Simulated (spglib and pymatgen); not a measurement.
```cif
data_Cs8F24In4Y4
_chemical_formula_sum 'Cs8 Y4 In4 F24'
_space_group_name_H-M_alt 'Fm-3m'
_space_group_IT_number 225
_space_group_name_Hall '-F 4 2 3'
_cell_length_a 9.75325
_cell_length_b 9.75325
_cell_length_c 9.75325
_cell_angle_alpha 90.000
_cell_angle_beta 90.000
_cell_angle_gamma 90.000
loop_
_atom_site_label
_atom_site_type_symbol
_atom_site_symmetry_multiplicity
_atom_site_Wyckoff_symbol
_atom_site_fract_x
_atom_site_fract_y
_atom_site_fract_z
_atom_site_occupancy
Cs1 Cs 8 c 0.25000 0.25000 0.25000 1
Y1 Y 4 a 0.00000 0.00000 0.00000 1
In1 In 4 b 0.50000 0.50000 0.50000 1
F1 F 24 e 0.00000 0.00000 0.22516 1
```

### Question
Compute the powder pattern for Co Kα radiation (λ = 1.79026 Å).

### Answer
Simulated powder pattern, Co Kα, λ = 1.79026 Å (kinematic, ideal powder, no thermal factors, no anomalous dispersion; the 30 strongest lines at most, above 1 %, up to 2θ = 90°):

| 2θ (°) | d (Å) | I/Imax (%) | hkl |
|---|---|---|---|
| 30.09 | 3.448 | 100 | (220) |
| 37.08 | 2.816 | 5.9 | (222) |
| 43.08 | 2.438 | 35 | (400) |
| 53.44 | 1.991 | 40 | (422) |
| 62.55 | 1.724 | 22 | (440) |
| 70.96 | 1.542 | 19 | (620) |
| 75.00 | 1.470 | 1.5 | (622) |
| 78.97 | 1.408 | 7.2 | (444) |
| 86.75 | 1.303 | 23 | (642) |

The structure is the DFT-relaxed one (GGA, GGA+U or r2SCAN) of Materials Project entry mp-1113062. By spglib and pymatgen, symprec 0.01 Å.
